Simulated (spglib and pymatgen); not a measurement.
**Ta$_{2}$Mn$_{4}$O$_{9}$: a form to analyse**

Space group P-3c1 (No. 165); a = b = 5.2941 Å, c = 14.3446 Å, α = β = 90.00°, γ = 120.00°

```json
[
 {"atom": "Ta", "site": "4c", "symmetry": "3..", "x": "0.0000", "y": "0.0000", "z": "0.1430"},
 {"atom": "Mn", "site": "4d", "symmetry": "3..", "x": "0.3333", "y": "0.6667", "z": "0.0174"},
 {"atom": "Mn", "site": "4d", "symmetry": "3..", "x": "0.6667", "y": "0.3333", "z": "0.1962"},
 {"atom": "O", "site": "6f", "symmetry": ".2.", "x": "0.2790", "y": "0.2790", "z": "0.7500"},
 {"atom": "O", "site": "12g", "symmetry": "1", "x": "0.3377", "y": "0.3112", "z": "0.0856"}
]
```

### Question
Which reflections appear in the electron diffraction pattern down [210]?

### Answer
one of each Friedel pair, out to 0.67 1/Å (kinematic intensities, thin crystal, no double diffraction; above 0.5 % of the strongest):

```json
[
 {"hkl": "002", "g (1/Å)": "0.139", "d (Å)": "7.172", "I (%)": "1.5"},
 {"hkl": "004", "g (1/Å)": "0.279", "d (Å)": "3.586", "I (%)": "5.5"},
 {"hkl": "1 -2 0", "g (1/Å)": "0.378", "d (Å)": "2.647", "I (%)": "100"},
 {"hkl": "1 -2 2", "g (1/Å)": "0.403", "d (Å)": "2.483", "I (%)": "0.6"},
 {"hkl": "1 -2 -2", "g (1/Å)": "0.403", "d (Å)": "2.483", "I (%)": "0.6"},
 {"hkl": "006", "g (1/Å)": "0.418", "d (Å)": "2.391", "I (%)": "3.5"},
 {"hkl": "1 -2 3", "g (1/Å)": "0.432", "d (Å)": "2.316", "I (%)": "19"},
 {"hkl": "1 -2 -3", "g (1/Å)": "0.432", "d (Å)": "2.316", "I (%)": "19"},
 {"hkl": "1 -2 4", "g (1/Å)": "0.470", "d (Å)": "2.130", "I (%)": "2.2"},
 {"hkl": "1 -2 -4", "g (1/Å)": "0.470", "d (Å)": "2.130", "I (%)": "2.2"},
 {"hkl": "008", "g (1/Å)": "0.558", "d (Å)": "1.793", "I (%)": "6.1"},
 {"hkl": "1 -2 6", "g (1/Å)": "0.564", "d (Å)": "1.774", "I (%)": "58"},
 {"hkl": "1 -2 -6", "g (1/Å)": "0.564", "d (Å)": "1.774", "I (%)": "58"},
 {"hkl": "1 -2 8", "g (1/Å)": "0.674", "d (Å)": "1.485", "I (%)": "3.2"},
 {"hkl": "1 -2 -8", "g (1/Å)": "0.674", "d (Å)": "1.485", "I (%)": "3.2"}
]
```

Structure: Materials Project mp-17993, relaxed with DFT. Worked out with spglib and pymatgen to 0.01 Å.
